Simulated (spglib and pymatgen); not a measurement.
# Lu5Si3 in P6₃/mcm

Space group P6₃/mcm (No. 193); a = 8.1895 Å, b = 8.1895 Å, c = 6.1549 Å, α = 90.00°, β = 90.00°, γ = 120.00°

| atom | site | symmetry | x | y | z |
|---|---|---|---|---|---|
| Lu | 4d | 3.2 | 0.3333 | 0.6667 | 0.0000 |
| Lu | 6g | m2m | 0.2418 | 0.2418 | 0.7500 |
| Si | 6g | m2m | 0.3946 | 0.3946 | 0.2500 |

### Question
Generate every atomic position in the conventional cell.

### Answer
16 atoms, in fractional coordinates:

| atom | x | y | z |
|---|---|---|---|
| Lu | 0.3333 | 0.6667 | 0.0000 |
| Lu | 0.3333 | 0.6667 | 0.5000 |
| Lu | 0.6667 | 0.3333 | 0.0000 |
| Lu | 0.6667 | 0.3333 | 0.5000 |
| Lu | 0.0000 | 0.2418 | 0.2500 |
| Lu | 0.0000 | 0.7582 | 0.7500 |
| Lu | 0.2418 | 0.0000 | 0.2500 |
| Lu | 0.2418 | 0.2418 | 0.7500 |
| Lu | 0.7582 | 0.0000 | 0.7500 |
| Lu | 0.7582 | 0.7582 | 0.2500 |
| Si | 0.0000 | 0.3946 | 0.7500 |
| Si | 0.0000 | 0.6054 | 0.2500 |
| Si | 0.3946 | 0.0000 | 0.7500 |
| Si | 0.3946 | 0.3946 | 0.2500 |
| Si | 0.6054 | 0.0000 | 0.2500 |
| Si | 0.6054 | 0.6054 | 0.7500 |

Structure: Materials Project mp-11908, relaxed with DFT. Analysis: spglib and pymatgen, 0.01 Å.
